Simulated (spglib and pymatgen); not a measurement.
## SrSi3Au: one structure

A powder of SrSi3Au is tetragonal.

Simulated powder pattern, Cu Kα1, λ = 1.54056 Å (kinematic, ideal powder, no thermal factors, no anomalous dispersion; the 18 strongest lines at most, above 1 %, up to 2θ = 90°):

```csv
2θ (°),I/Imax (%)
17.89,37
21.97,72
28.49,64
33.83,100
33.84,56
40.72,51
44.80,16
46.72,20
46.74,21
50.40,27
53.94,53
58.95,17
63.65,13
66.72,23
66.75,12
69.73,12
69.74,14
84.01,15
```

**Question.** What lattice and cell parameters give these lines?

**Answer.** Centring I, a = 4.4276 Å, b = 4.4276 Å, c = 9.9097 Å, α = 90.00°, β = 90.00°, γ = 90.00°. Lines: 17.89° (002), 21.97° (101), 28.49° (110), 33.83° (103), 33.84° (112), 40.72° (200), 44.80° (202), 46.72° (114), 46.74° (211), 50.40° (105), 53.94° (213), 58.95° (220), 63.65° (116), 66.72° (215), 66.75° (310), 69.73° (303), 69.74° (312), 84.01° (323). The structure behind the pattern has space group I4mm (No. 107); the lines alone need not fix it.

Structure: Materials Project mp-1067925, relaxed with DFT. Worked out with spglib and pymatgen to 0.01 Å.
